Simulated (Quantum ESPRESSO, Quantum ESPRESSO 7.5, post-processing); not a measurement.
## Complex bands of TlZnCl3 (cubic perovskite type) under compression and tension

Aim: the equilibrium lattice constant of TlZnCl3 (cubic perovskite type), and how gap and tunnelling decay along [001] change around it.

Main program and level: Quantum ESPRESSO 7.5; plane-wave DFT, PBE, GBRV ultrasoft pseudopotentials.

This is a report of a sequence of runs, with most program output left out.

The structure was built from a prototype and need not be the compound's stable phase.

## Step 1: Starting point

The structure is cubic, space group Pm-3m (No. 221). The conventional cell has a = 4.817 Å, b = 4.817 Å, c = 4.817 Å, α = 90.00°, β = 90.00°, γ = 90.00°. Tl has 12 Cl at 3.41 Å nearest. Nearest to Cl lie 2 Zn at 2.41 Å. Nearest to Zn lie 6 Cl at 2.41 Å. Farther neighbours and most contacts between anions are not listed.

## Step 2: SCF with pw.x, a = 4.817 Å

pwcond needs a cell whose third axis lies along the current and stands perpendicular to the other two.

Contents of a0.scf.in:

```
&control
  prefix = 'a0.scf'
  outdir = './out'
  pseudo_dir = './pseudo'
  calculation = 'scf'
  tprnfor = .true.
/
&system
  ibrav = 0
  nat = 5
  ntyp = 3
  ecutwfc = 40
  ecutrho = 200
  occupations = 'fixed'
  nbnd = 31
/
&electrons
  conv_thr = 1e-09
  mixing_beta = 0.6
  electron_maxstep = 120
/
ATOMIC_SPECIES
  Tl  204.3800  tl_pbe_v1.2.uspp.F.UPF
  Cl  35.4500  cl_pbe_v1.4.uspp.F.UPF
  Zn  65.3800  zn_pbe_v1.uspp.F.UPF
CELL_PARAMETERS angstrom
  4.81700000000000 0.00000000000000 0.00000000000000
  0.00000000000000 4.81700000000000 0.00000000000000
  0.00000000000000 0.00000000000000 4.81700000000000
ATOMIC_POSITIONS crystal
  Tl  0.000000000000 0.000000000000 0.000000000000
  Cl  0.500000000000 0.500000000000 0.000000000000
  Zn  0.500000000000 0.500000000000 0.500000000000
  Cl  0.500000000000 0.000000000000 0.500000000000
  Cl  0.000000000000 0.500000000000 0.500000000000
K_POINTS automatic
  6 6 6 0 0 0
```

Launch:

```
$ OMP_NUM_THREADS=1 mpirun -n 4 pw.x -nk 4 -in a0.scf.in > a0.scf.out
```

Run time: 7.6 s. Hardware: 4 MPI ranks of Intel Xeon 6975P-C (Granite Rapids), shared host; peak memory 0.45 GiB.

Numbers from this step:

| Item | Value |
| --- | --- |
| free energy | -9615.8890 eV |
| valence top, on the run's zero | 5.164 eV |
| conduction bottom, on the run's zero | 6.943 eV |
| gap by band count | 1.779 eV |

## Step 3: Complex bands with pwcond.x, a = 4.817 Å

ikind = 0 solves one period of the crystal for all kz, real and complex, at each energy and k across. ewind and epsproj trim the two-dimensional plane-wave basis; nz1 sets the subslabs.

Contents of a0.cbs.in:

```
&inputcond
  outdir = './out'
  prefixl = 'a0.scf'
  band_file = 'a0.cbs'
  ikind = 0
  ewind = 4.0
  epsproj = 1e-05
  nz1 = 7
  energy0 = 7.02
  denergy = -0.27
/
3
  0.00000000 0.00000000 1.00000000
  0.50000000 0.00000000 1.00000000
  0.50000000 0.50000000 1.00000000
31
```

Launch:

```
$ OMP_NUM_THREADS=1 mpirun -n 4 pwcond.x -in a0.cbs.in > a0.cbs.out
```

Wall time 2.5 min (4 MPI ranks); peak memory 0.43 GiB.

Read from the output:

```
peak of the smallest κ at the zone centre : 0.218 Å⁻¹
energy of the peak at the zone centre     : 0.54 eV
peak of the smallest κ at (1/2, 0)        : 0.415 Å⁻¹
peak of the smallest κ at (1/2, 1/2)      : 0.332 Å⁻¹
```

K across = (0, 0) in the cell's reciprocal vectors; values within 0.0025 1/Å of each other count once, columns are sorted by size at each energy, a dash where no further value was kept. The Im kz of the slowest decaying states by energy, zero at the highest filled level of the SCF mesh:

```tsv
energy (eV)	decay 1 (Å⁻¹)	decay 2 (Å⁻¹)	decay 3 (Å⁻¹)
-1.08	0.181	0.402	1.48
-0.81	0.018	0.343	1.5
-0.54	0.191	0.316	0.396
-0.27	0.224	0.414	0.527
0.00	0.074	0.236	0.481
0.27	0.171	0.236	0.532
0.54	0.218	0.227	0.572
0.81	0.212	0.248	0.605
1.08	0.188	0.268	0.633
1.35	0.153	0.281	0.656
1.62	0.096	0.288	0.676
1.89	0.29	0.68	0.693
2.16	0.287	0.679	0.703
2.43	0.28	0.675	0.695
2.70	0.269	0.67	0.685
3.24	0.229	0.655	0.745
3.51	0.198	0.637	0.646
3.78	0.154	0.615	0.635
4.05	0.068	0.59	0.623
4.32	0.045	0.56	0.609
4.59	0.038	0.527	0.594
4.86	0.487	0.578	0.763
5.13	0.07	0.441	0.56
5.40	0.113	0.385	0.54
5.67	0.138	0.314	0.519
5.94	0.153	0.211	0.495
6.21	0.163	0.47	0.648
6.48	0.168	0.441	0.619
6.75	0.17	0.41	0.588
7.02	0.169	0.374	0.556
```

K across = (1/2, 0) in the cell's reciprocal vectors; values within 0.0025 1/Å of each other count once, columns are sorted by size at each energy, a dash where no further value was kept. The Im kz of the slowest decaying states by energy, zero at the highest filled level of the SCF mesh:

```tsv
energy (eV)	decay 1 (Å⁻¹)	decay 2 (Å⁻¹)	decay 3 (Å⁻¹)
-1.08	0.184	0.239	0.398
-0.81	0.114	0.345	0.411
-0.54	0.227	0.246	0.27
-0.27	0.002	0.32	0.395
0.00	0.048	0.122	0.166
0.27	0.194	0.264	0.386
0.54	0.264	0.342	0.403
0.81	0.317	0.398	0.413
1.08	0.361	0.418	0.441
1.35	0.4	0.418	0.475
1.62	0.415	0.437	0.502
1.89	0.407	0.473	0.524
2.16	0.396	0.51	0.542
2.43	0.381	0.548	0.555
2.70	0.361	0.55	0.565
2.97	0.336	0.53	0.572
3.24	0.303	0.507	0.575
3.51	0.26	0.48	0.576
3.78	0.199	0.448	0.512
4.05	0.084	0.41	0.435
4.32	0.358	0.363	0.562
4.59	0.272	0.305	0.552
4.86	0.155	0.222	0.539
5.13	0.524	0.613	0.7
5.40	0.498	0.549	0.665
5.67	0.222	0.484	0.68
5.94	0.126	0.458	0.667
6.21	0.091	0.131	0.197
6.48	0.201	0.248	0.266
6.75	0.257	0.289	0.322
7.02	0.03	0.293	0.323
```

K across = (1/2, 1/2) in the cell's reciprocal vectors; values within 0.0025 1/Å of each other count once, columns are sorted by size at each energy, a dash where no further value was kept. Table of Im kz of the slowest decaying states by energy, zero at the highest filled level of the SCF mesh:

```tsv
energy (eV)	decay 1 (Å⁻¹)	decay 2 (Å⁻¹)	decay 3 (Å⁻¹)
-1.08	0.892	1.17	1.27
-0.81	0.88	1.10	1.18
-0.27	0.109	0.818	0.852
0.00	0.01	0.013	0.134
0.54	0.192	0.26	0.346
0.81	0.231	0.284	0.401
1.35	0.285	0.314	0.475
1.62	0.305	0.324	0.5
1.89	0.322	0.329	0.519
2.43	0.332	0.349	0.544
2.70	0.328	0.358	0.551
3.24	0.313	0.371	0.553
3.51	0.3	0.375	0.55
4.05	0.263	0.377	0.509
4.32	0.235	0.374	0.473
4.59	0.198	0.37	0.432
5.13	0.326	0.351	0.461
5.40	0.25	0.336	0.431
5.94	0.284	0.349	0.74
6.21	0.238	0.287	0.658
6.75	0.095	0.428	0.891
7.02	0.046	0.063	0.235
```

## Step 4: Ground state, a = 4.97 Å

a1.scf.in, as its differences from the input of step 2:

```diff
@@ -1,3 +1,3 @@
 &control
-  prefix = 'a0.scf'
+  prefix = 'a1.scf'
   outdir = './out'
@@ -26,5 +26,5 @@
 CELL_PARAMETERS angstrom
-  4.81700000000000 0.00000000000000 0.00000000000000
-  0.00000000000000 4.81700000000000 0.00000000000000
-  0.00000000000000 0.00000000000000 4.81700000000000
+  4.97000000000000 0.00000000000000 0.00000000000000
+  0.00000000000000 4.97000000000000 0.00000000000000
+  0.00000000000000 0.00000000000000 4.97000000000000
 ATOMIC_POSITIONS crystal
```

Launch:

```
$ OMP_NUM_THREADS=1 mpirun -n 4 pw.x -nk 4 -in a1.scf.in > a1.scf.out
```

Wall time 8.9 s (4 MPI ranks); peak memory 0.47 GiB.

Numbers from this step:

* free energy: -9616.0388 eV
* valence top, on the run's zero: 4.010 eV
* conduction bottom, on the run's zero: 5.504 eV
* gap by band count: 1.494 eV

## Step 5: Complex bands with pwcond.x, a = 4.97 Å

a1.cbs.in, as its differences from the input of step 3:

```diff
@@ -2,4 +2,4 @@
   outdir = './out'
-  prefixl = 'a0.scf'
-  band_file = 'a0.cbs'
+  prefixl = 'a1.scf'
+  band_file = 'a1.cbs'
   ikind = 0
```

Launch:

```
$ OMP_NUM_THREADS=1 mpirun -n 4 pwcond.x -in a1.cbs.in > a1.cbs.out
```

The job ended after 2.8 min (4 MPI ranks; peak memory 0.44 GiB; 11 min of CPU time).

Numbers from this step:

| Item | Value |
| --- | --- |
| peak of the smallest κ at the zone centre | 0.209 Å⁻¹ |
| energy of the peak at the zone centre | 0.27 eV |
| peak of the smallest κ at (1/2, 0) | 0.435 Å⁻¹ |
| peak of the smallest κ at (1/2, 1/2) | 0.363 Å⁻¹ |

K across = (0, 0) in the cell's reciprocal vectors; values within 0.0025 1/Å of each other count once, columns are sorted by size at each energy, a dash where no further value was kept. The Im kz of the slowest decaying states by energy, zero at the highest filled level of the SCF mesh:

```tsv
energy (eV)	decay 1 (Å⁻¹)	decay 2 (Å⁻¹)	decay 3 (Å⁻¹)
-1.08	0.209	0.385	0.566
-0.81	0.131	0.337	1.44
-0.27	0.191	0.373	0.497
0.00	0.141	0.209	0.457
0.54	0.199	0.257	0.565
0.81	0.179	0.284	0.603
1.35	0.09	0.313	0.662
1.62	0.319	0.685	0.723
1.89	0.319	0.686	0.704
2.43	0.307	0.684	0.709
2.70	0.294	0.679	0.697
3.24	0.253	0.666	0.77
3.51	0.222	0.645	0.657
4.05	0.107	0.593	0.634
4.32	0.059	0.561	0.621
4.59	0.072	0.524	0.606
5.13	0.147	0.429	0.573
5.40	0.164	0.364	0.553
5.94	0.13	0.181	0.509
6.21	0.184	0.484	0.637
6.75	0.18	0.426	0.577
7.02	0.046	0.09	0.173
```

## Step 6: Self-consistent run, a = 5.124 Å

a2.scf.in, as its differences from the input of step 4:

```diff
@@ -1,3 +1,3 @@
 &control
-  prefix = 'a1.scf'
+  prefix = 'a2.scf'
   outdir = './out'
@@ -26,5 +26,5 @@
 CELL_PARAMETERS angstrom
-  4.97000000000000 0.00000000000000 0.00000000000000
-  0.00000000000000 4.97000000000000 0.00000000000000
-  0.00000000000000 0.00000000000000 4.97000000000000
+  5.12400000000000 0.00000000000000 0.00000000000000
+  0.00000000000000 5.12400000000000 0.00000000000000
+  0.00000000000000 0.00000000000000 5.12400000000000
 ATOMIC_POSITIONS crystal
```

Launch:

```
$ OMP_NUM_THREADS=1 mpirun -n 4 pw.x -nk 4 -in a2.scf.in > a2.scf.out
```

Run time: 9.2 s. Hardware: 4 MPI ranks; peak memory 0.49 GiB.

This step gave:

- free energy: -9615.9412 eV
- valence top, on the run's zero: 3.055 eV
- conduction bottom, on the run's zero: 4.231 eV
- gap by band count: 1.177 eV

The run needed 10 iterations to bring the estimated error under 1e-09 Ry.

## Step 7: Complex bands with pwcond.x, a = 5.124 Å

a2.cbs.in, as its differences from the input of step 5:

```diff
@@ -2,4 +2,4 @@
   outdir = './out'
-  prefixl = 'a1.scf'
-  band_file = 'a1.cbs'
+  prefixl = 'a2.scf'
+  band_file = 'a2.cbs'
   ikind = 0
```

Launch:

```
$ OMP_NUM_THREADS=1 mpirun -n 4 pwcond.x -in a2.cbs.in > a2.cbs.out
```

Elapsed: 3.1 min, on 4 MPI ranks; peak memory 0.46 GiB.

Numbers from this step:

* peak of the smallest κ at the zone centre: 0.184 Å⁻¹
* energy of the peak at the zone centre: 0 eV
* peak of the smallest κ at (1/2, 0): 0.449 Å⁻¹
* peak of the smallest κ at (1/2, 1/2): 0.393 Å⁻¹

K across = (0, 0) in the cell's reciprocal vectors; values within 0.0025 1/Å of each other count once, columns are sorted by size at each energy, a dash where no further value was kept. Table of Im kz of the slowest decaying states by energy, zero at the highest filled level of the SCF mesh:

```tsv
energy (eV)	decay 1 (Å⁻¹)	decay 2 (Å⁻¹)	decay 3 (Å⁻¹)
-1.08	0.181	0.223	0.501
-0.81	0.154	0.205	0.485
-0.27	0.064	0.164	0.349
0.00	0.184	0.206	0.449
0.54	0.165	0.299	0.569
0.81	0.134	0.322	0.611
1.35	0.345	0.675	0.685
1.62	0.348	0.691	0.7
1.89	0.346	0.693	0.722
2.43	0.329	0.691	0.717
2.70	0.314	0.687	0.704
3.24	0.268	0.668	0.674
3.51	0.234	0.645	0.665
4.05	0.114	0.587	0.642
4.32	0.129	0.55	0.629
4.59	0.157	0.507	0.614
5.13	0.185	0.394	0.58
5.40	0.193	0.312	0.561
5.94	0.196	0.516	0.648
6.21	0.193	0.491	0.62
6.75	0.078	0.155	0.177
7.02	0.11	0.164	0.214
```

K across = (1/2, 0) in the cell's reciprocal vectors; values within 0.0025 1/Å of each other count once, columns are sorted by size at each energy, a dash where no further value was kept. Im kz of the slowest decaying states against energy, zero at the highest filled level of the SCF mesh:

```tsv
energy (eV)	decay 1 (Å⁻¹)	decay 2 (Å⁻¹)	decay 3 (Å⁻¹)
-1.08	0.19	0.261	0.27
-0.81	0.046	0.175	0.19
-0.54	0.441	0.952	1.38
-0.27	0.11	0.288	0.324
0.00	0.026	0.208	0.36
0.27	0.269	0.293	0.4
0.54	0.356	0.364	0.424
0.81	0.411	0.428	0.439
1.08	0.447	0.463	0.475
1.35	0.449	0.512	0.517
1.62	0.447	0.54	0.578
1.89	0.44	0.562	0.634
2.16	0.43	0.578	0.623
2.43	0.415	0.59	0.606
2.70	0.396	0.51	0.593
2.97	0.372	0.422	0.573
3.24	0.333	0.342	0.549
3.51	0.23	0.303	0.521
3.78	0.032	0.251	0.489
4.05	0.172	0.449	0.58
4.32	0.401	0.562	0.71
4.59	0.339	0.522	0.68
4.86	0.249	0.426	0.576
5.13	0.016	0.278	0.542
5.40	0.1	0.513	0.769
5.67	0.069	0.201	0.483
5.94	0.097	0.16	0.17
6.21	0.107	0.255	0.26
6.48	0.105	0.304	0.309
6.75	0.094	0.293	0.329
7.02	0.067	0.197	0.343
```

K across = (1/2, 1/2) in the cell's reciprocal vectors; values within 0.0025 1/Å of each other count once, columns are sorted by size at each energy, a dash where no further value was kept. Table of Im kz of the slowest decaying states by energy, zero at the highest filled level of the SCF mesh:

```tsv
energy (eV)	decay 1 (Å⁻¹)	decay 2 (Å⁻¹)	decay 3 (Å⁻¹)
-1.08	0.084	0.94	1.22
-0.81	0.923	1.12	1.26
-0.54	0.104	0.905	0.972
-0.27	0.204	0.52	0.885
0.00	0.045	0.144	0.149
0.27	0.207	0.267	0.299
0.54	0.251	0.328	0.361
0.81	0.286	0.35	0.425
1.08	0.315	0.366	0.473
1.35	0.339	0.378	0.509
1.62	0.359	0.386	0.536
1.89	0.377	0.391	0.557
2.16	0.393	0.572	0.693
2.43	0.391	0.408	0.582
2.70	0.387	0.421	0.588
3.24	0.369	0.445	0.587
3.51	0.355	0.456	0.556
3.78	0.336	0.468	0.521
4.05	0.312	0.481	0.562
4.32	0.281	0.435	0.497
4.59	0.239	0.38	0.516
4.86	0.176	0.31	0.506
5.13	0.011	0.206	0.397
5.40	0.194	0.445	0.582
5.67	0.406	0.595	1.00
5.94	0.359	0.602	0.975
6.21	0.309	0.601	0.948
6.48	0.081	0.172	0.292
6.75	0.099	0.247	0.311
7.02	0.076	0.298	0.333
```

## Step 8: Ground state, a = 5.278 Å

a3.scf.in, as its differences from the input of step 6:

```diff
@@ -1,3 +1,3 @@
 &control
-  prefix = 'a2.scf'
+  prefix = 'a3.scf'
   outdir = './out'
@@ -26,5 +26,5 @@
 CELL_PARAMETERS angstrom
-  5.12400000000000 0.00000000000000 0.00000000000000
-  0.00000000000000 5.12400000000000 0.00000000000000
-  0.00000000000000 0.00000000000000 5.12400000000000
+  5.27800000000000 0.00000000000000 0.00000000000000
+  0.00000000000000 5.27800000000000 0.00000000000000
+  0.00000000000000 0.00000000000000 5.27800000000000
 ATOMIC_POSITIONS crystal
```

Launch:

```
$ OMP_NUM_THREADS=1 mpirun -n 4 pw.x -nk 4 -in a3.scf.in > a3.scf.out
```

Elapsed: 12 s, on 4 MPI ranks; peak memory 0.51 GiB.

This step gave:

```
free energy                          : -9615.6683 eV
valence top, on the run's zero       : 2.221 eV
conduction bottom, on the run's zero : 3.109 eV
gap by band count                    : 0.8882 eV
```

## Step 9: Complex band structure, a = 5.278 Å

a3.cbs.in, as its differences from the input of step 7:

```diff
@@ -2,4 +2,4 @@
   outdir = './out'
-  prefixl = 'a2.scf'
-  band_file = 'a2.cbs'
+  prefixl = 'a3.scf'
+  band_file = 'a3.cbs'
   ikind = 0
```

Launch:

```
$ OMP_NUM_THREADS=1 mpirun -n 4 pwcond.x -in a3.cbs.in > a3.cbs.out
```

Elapsed: 3.5 min, on 4 MPI ranks; peak memory 0.48 GiB; 14 min of CPU time.

Numbers from this step:

| Property | Result |
| --- | --- |
| peak of the smallest κ at the zone centre | 0.159 Å⁻¹ |
| peak of the smallest κ at (1/2, 0) | 0.461 Å⁻¹ |
| peak of the smallest κ at (1/2, 1/2) | 0.421 Å⁻¹ |

K across = (0, 0) in the cell's reciprocal vectors; values within 0.0025 1/Å of each other count once, columns are sorted by size at each energy, a dash where no further value was kept. Table of Im kz of the slowest decaying states by energy, zero at the highest filled level of the SCF mesh:

```tsv
energy (eV)	decay 1 (Å⁻¹)	decay 2 (Å⁻¹)	decay 3 (Å⁻¹)
-1.08	0.238	0.268	0.576
-0.81	0.175	0.4	0.576
-0.54	0.104	0.132	1.20
-0.27	0.138	0.155	0.324
0.00	0.159	0.255	0.442
0.27	0.152	0.305	0.518
0.54	0.125	0.336	0.575
0.81	0.063	0.356	0.621
1.08	0.368	0.658	0.681
1.35	0.374	0.69	0.746
1.62	0.375	0.698	0.717
1.89	0.371	0.701	0.741
2.16	0.362	0.701	0.735
2.43	0.349	0.699	0.724
2.70	0.331	0.695	0.709
3.24	0.279	0.668	0.681
3.51	0.094	0.242	0.642
3.78	0.138	0.191	0.611
4.05	0.119	0.161	0.575
4.32	0.181	0.534	0.636
4.59	0.194	0.484	0.621
4.86	0.202	0.424	0.604
5.13	0.207	0.345	0.586
5.40	0.208	0.229	0.566
5.67	0.206	0.545	0.659
5.94	0.201	0.521	0.632
6.21	0.027	0.058	0.192
6.48	0.1	0.181	0.202
6.75	0.127	0.165	0.254
7.02	0.142	0.28	0.399
```

## Step 10: Ground state, a = 5.431 Å

a4.scf.in, as its differences from the input of step 8:

```diff
@@ -1,3 +1,3 @@
 &control
-  prefix = 'a3.scf'
+  prefix = 'a4.scf'
   outdir = './out'
@@ -26,5 +26,5 @@
 CELL_PARAMETERS angstrom
-  5.27800000000000 0.00000000000000 0.00000000000000
-  0.00000000000000 5.27800000000000 0.00000000000000
-  0.00000000000000 0.00000000000000 5.27800000000000
+  5.43100000000000 0.00000000000000 0.00000000000000
+  0.00000000000000 5.43100000000000 0.00000000000000
+  0.00000000000000 0.00000000000000 5.43100000000000
 ATOMIC_POSITIONS crystal
```

Launch:

```
$ OMP_NUM_THREADS=1 mpirun -n 4 pw.x -nk 4 -in a4.scf.in > a4.scf.out
```

It took 13 s on 4 MPI ranks; peak memory 0.51 GiB; 51 s of CPU time.

This step gave:

| Property | Result |
| --- | --- |
| free energy | -9615.2792 eV |
| valence top, on the run's zero | 1.495 eV |
| conduction bottom, on the run's zero | 2.124 eV |
| gap by band count | 0.6281 eV |

## Step 11: Complex band structure, a = 5.431 Å

a4.cbs.in, as its differences from the input of step 9:

```diff
@@ -2,4 +2,4 @@
   outdir = './out'
-  prefixl = 'a3.scf'
-  band_file = 'a3.cbs'
+  prefixl = 'a4.scf'
+  band_file = 'a4.cbs'
   ikind = 0
```

Launch:

```
$ OMP_NUM_THREADS=1 mpirun -n 4 pwcond.x -in a4.cbs.in > a4.cbs.out
```

Elapsed: 3.9 min, on 4 MPI ranks; peak memory 0.46 GiB; 16 min of CPU time.

This step gave:

| Property | Result |
| --- | --- |
| peak of the smallest κ at the zone centre | 0.134 Å⁻¹ |
| peak of the smallest κ at (1/2, 0) | 0.468 Å⁻¹ |
| peak of the smallest κ at (1/2, 1/2) | 0.447 Å⁻¹ |

K across = (0, 0) in the cell's reciprocal vectors; values within 0.0025 1/Å of each other count once, columns are sorted by size at each energy, a dash where no further value was kept. Im kz of the slowest decaying states against energy, zero at the highest filled level of the SCF mesh:

```tsv
energy (eV)	decay 1 (Å⁻¹)	decay 2 (Å⁻¹)	decay 3 (Å⁻¹)
-1.08	0.256	0.317	0.63
-0.81	0.195	0.495	0.643
-0.54	0.404	1.15	1.60
-0.27	0.113	0.206	0.296
0.00	0.134	0.295	0.436
0.27	0.117	0.341	0.521
0.54	0.064	0.37	0.583
0.81	0.387	0.632	0.671
1.08	0.397	0.673	0.687
1.35	0.4	0.698	0.707
1.62	0.398	0.705	0.736
1.89	0.392	0.708	0.75
2.16	0.381	0.708	0.741
2.43	0.365	0.706	0.728
2.70	0.345	0.702	0.71
2.97	0.073	0.319	0.689
3.24	0.13	0.286	0.664
3.51	0.162	0.245	0.635
3.78	0.185	0.188	0.6
4.05	0.095	0.199	0.56
4.32	0.209	0.512	0.641
4.59	0.216	0.454	0.626
4.86	0.218	0.379	0.609
5.13	0.218	0.271	0.59
5.40	0.214	0.57	0.671
5.67	0.207	0.548	0.645
5.94	0.06	0.131	0.197
6.21	0.116	0.183	0.241
6.48	0.142	0.164	0.29
6.75	0.139	0.156	0.315
7.02	0.102	0.161	0.328
```

## Step 12: The series side by side

Energy, gap and decay by lattice constant:

```tsv
a (Å)	energy over the lowest (eV a cell)	gap on the mesh (eV)	slowest κ at mid-gap (1/Å)	at k across	peak of κ at the zone centre (1/Å)
4.817	0.150	1.78	0.205	the zone centre	0.218
4.970	0.000	1.49	0.184	the zone centre	0.209
5.124	0.098	1.18	0.159	the zone centre	0.184
5.278	0.370	0.89	0.135	the zone centre	0.159
5.431	0.760	0.63	0.108	the zone centre	0.134
```

## Step 13: By hand

Through 10 Å of barrier T ∝ exp(−2κd) is exp(−20 × 0.205) = 0.017 at a = 4.817 Å and exp(−20 × 0.108) = 0.12 at 5.431 Å, interfaces aside.

## Step 14: Outcome

| Property | Result |
| --- | --- |
| lattice constant of least energy | 4.978 Å |
| at a = 4.817 Å: gap, slowest decay at mid-gap | 1.78 eV, 0.205 1/Å |
| at a = 4.970 Å: gap, slowest decay at mid-gap | 1.49 eV, 0.184 1/Å |
| at a = 5.124 Å: gap, slowest decay at mid-gap | 1.18 eV, 0.159 1/Å |
| at a = 5.278 Å: gap, slowest decay at mid-gap | 0.89 eV, 0.135 1/Å |
| at a = 5.431 Å: gap, slowest decay at mid-gap | 0.63 eV, 0.108 1/Å |

What this shows: At a = 4.970 Å, the point nearest the energy minimum, the gap is 1.49 eV and the slowest state decays with κ = 0.184 1/Å at mid-gap (PBE, GBRV ultrasoft). A third-order Birch-Murnaghan fit puts the least energy at a = 4.978 Å. As the lattice grows from 4.82 to 5.43 Å the gap falls (1.78 to 0.63 eV) and the slowest decay at mid-gap falls (0.205 to 0.108 1/Å). Of the three points across the current, the slowest decay belongs to the zone centre throughout. In a two-band model κ at mid-gap is 0.5123 √(m* E_g/4) with m* in electron masses; the values here ask for m* of 0.28 to 0.36, while κ/E_g runs from 0.115 to 0.173 1/(Å eV). κ at mid-gap is interpolated between grid points. Where the gap is indirect this mass is a fitting number, not a band mass. The cubic structure is imposed; its stability was not tested, and many such compounds tilt or take other structures. Only three points across the current were solved, and the gap is that of the SCF mesh. A semilocal gap is too small, and so are decay constants deep inside it. Spin-orbit coupling is left out; depending on the atoms that carry the levels of interest, it can split and shift them by tenths of an eV to an eV or more.

[Logs are printed without paths, hosts, clocks, repeated set-up lines and the standing remarks that a program may print on its own settings, such as how far it seeks lower states.]

[Hosts, paths, dates, database ids (printed as entryN), source tags and the programs' standing remarks are cut or masked in the printed files.]

[Maps of the electrostatic potential energy from the unnamed code leave out the sawtooth potential of an applied field or a dipole correction, so their vacuum need not be flat; planar profiles and work functions include it.]
